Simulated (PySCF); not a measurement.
Gas-phase reaction: 3 GeF4 + 2 GeH3 → 4 GeHF3 + GeH2

Method: PySCF energies (xtb for GFN2) plus ideal-gas RRHO corrections (1 bar). † marks an energy on the PBE0/def2-TZVP geometry and frequencies; other levels use their own. 6-31G* has spherical d functions here. Open shells (unrestricted): GeH3 (multiplicity 2); the rest are closed-shell singlets. GFN2 has no spin-polarisation term. Ge: all electrons, no relativistic terms. GeH3, GeHF3, GeH2: computed as isolated molecules; such fragments, hydroxides, amides, oligomers or adducts are transient or little studied in the gas.

r2SCAN/def2-TZVP† gives ΔH°(298 K) = -128 kJ.

Question: What do BLYP/def2-TZVP†, GFN2-xTB, HF/6-31G* give?

Answer: BLYP/def2-TZVP†: -188 kJ; GFN2-xTB: -462 kJ; HF/6-31G*: -101 kJ. For scale, ΔH°(298 K) is -128 kJ at this level, -167 kJ at ωB97M-V/def2-TZVP†, and runs from -462 to -96 kJ over the 20 levels computed.
